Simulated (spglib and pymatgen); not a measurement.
## Zr2PbC in P6₃/mmc

```cif
data_C2Pb2Zr4
_chemical_formula_sum 'Zr4 Pb2 C2'
_space_group_name_H-M_alt 'P63/mmc'
_space_group_IT_number 194
_space_group_name_Hall '-P 6c 2c'
_cell_length_a 3.40850
_cell_length_b 3.40850
_cell_length_c 14.84444
_cell_angle_alpha 90.000
_cell_angle_beta 90.000
_cell_angle_gamma 120.000
loop_
_atom_site_label
_atom_site_type_symbol
_atom_site_symmetry_multiplicity
_atom_site_Wyckoff_symbol
_atom_site_fract_x
_atom_site_fract_y
_atom_site_fract_z
_atom_site_occupancy
Zr1 Zr 4 f 0.33333 0.66667 0.08243 1
Pb1 Pb 2 d 0.66667 0.33333 0.25000 1
C1 C 2 a 0.00000 0.00000 0.00000 1
```

Q: Decompose the zone-centre vibrations into irreducible representations and say which are IR or Raman active.

A: Point group 6/mmm, 8 atoms in the primitive cell, 24 modes. Γ = A1g + 2B1g + E1g + 2E2g + 3A2u + 2B2u + 3E1u + 2E2u. Acoustic: A2u + E1u. IR active: 2A2u + 2E1u. Raman active: A1g + E1g + 2E2g. Silent: 2B1g + 2B2u + 2E2u. (Labels as in phonopy's character tables, standard setting.)

Coordinates from mp-1079992 of the Materials Project (computed, not measured). (spglib and pymatgen; tolerance 0.01 Å.)
